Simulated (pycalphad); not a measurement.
Source of the numbers: pycalphad with the COST 507 light-alloy database (1999); pressure 1 atm. The data set is of 1999 and partly superseded. Phase fractions are per mole of atoms. Kinetics are ignored, which matters at the lower temperatures.

Task: Give the equilibrium state of Ti-17.85Al (at.%) at 550 K.

Result: ALM_D019, fraction 0.646, with 22.9 Al at.%; hcp, fraction 0.354, with 8.5 Al at.%.

Database names, with the compositions (at.%) that they take in these runs: ALM_D019: Ti 77-79 Al 21-23.
